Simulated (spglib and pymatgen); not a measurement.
Film: ZnCu2GeS4, Pmn2₁ (No. 31), a = 7.4030 Å, b = 6.4698 Å, c = 6.1521 Å, α = β = γ = 90.00°.

Substrate: Si, Fd-3m, origin choice 1 (No. 227), a = b = c = 5.4437 Å, α = β = γ = 90.00°; face (110).

**Question.** How well do low-index faces of ZnCu2GeS4 match Si (110)? Give a small common cell within about 3 % in length and 1 % in angle.

**Answer.** Several could match; the one computed here: lattice matching after Zur and McGill, cells up to 250 Å², about 3 % in length and 1 % in angle, strain as put on the film; geometry alone, chemistry at the interface ignored.

```csv
film face,film meshes,substrate meshes,area (Å²),side 1 (Å),side 2 (Å),angle (°),strain 1 (%),strain 2 (%)
(100),3,6,125.7,6.67,18.86,90.0,+3.0,+2.2
(010),none,–,–,–,–,–,–,–
(001),none,–,–,–,–,–,–,–
(110),none,–,–,–,–,–,–,–
```

Si: The structure is the DFT-relaxed one (GGA, GGA+U or r2SCAN) of Materials Project entry mp-149.

Coordinates from mp-1105527 of the Materials Project (computed, not measured). Worked out with spglib and pymatgen to 0.01 Å.
